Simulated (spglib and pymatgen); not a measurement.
```cif
data_Cd4Se3Te
_chemical_formula_sum 'Cd4 Te1 Se3'
_space_group_name_H-M_alt 'P 1'
_space_group_IT_number 1
_cell_length_a 4.46935
_cell_length_b 8.96146
_cell_length_c 6.26811
_cell_angle_alpha 90.000
_cell_angle_beta 90.000
_cell_angle_gamma 90.000
loop_
_space_group_symop_operation_xyz
  'x, y, z'
loop_
_atom_site_label
_atom_site_type_symbol
_atom_site_fract_x
_atom_site_fract_y
_atom_site_fract_z
_atom_site_occupancy
Cd1 Cd 0.00000 0.23832 0.00823 1
Cd2 Cd 0.00000 0.76168 0.00823 1
Cd3 Cd 0.50000 0.00000 0.50446 1
Cd4 Cd 0.50000 0.50000 0.47792 1
Te1 Te 0.00000 0.50000 0.75290 1
Se1 Se 0.50000 0.24318 0.25009 1
Se2 Se 0.50000 0.75682 0.25009 1
Se3 Se 0.00000 0.00000 0.74809 1
```

Q: What is the symmetry of this crystal? Give space group, standard cell and sites.

A: Orthorhombic, point group mm2, Pearson symbol oP8; the primitive cell holds 8 atoms. Sites, in one of the equivalent choices of origin:

Space group Pmm2 (No. 25); a = 4.469 Å, b = 8.961 Å, c = 6.268 Å, α = β = γ = 90.00°

```json
[
 {"atom": "Cd", "site": "2g", "symmetry": "m..", "x": "0.0000", "y": "0.2383", "z": "0.0082"},
 {"atom": "Cd", "site": "1c", "symmetry": "mm2", "x": "0.5000", "y": "0.0000", "z": "0.5045"},
 {"atom": "Cd", "site": "1d", "symmetry": "mm2", "x": "0.5000", "y": "0.5000", "z": "0.4779"},
 {"atom": "Te", "site": "1b", "symmetry": "mm2", "x": "0.0000", "y": "0.5000", "z": "0.7529"},
 {"atom": "Se", "site": "2h", "symmetry": "m..", "x": "0.5000", "y": "0.2432", "z": "0.2501"},
 {"atom": "Se", "site": "1a", "symmetry": "mm2", "x": "0.0000", "y": "0.0000", "z": "0.7481"}
]
```

Coordinates from mp-1226768 of the Materials Project (computed, not measured). (spglib and pymatgen; tolerance 0.01 Å.)
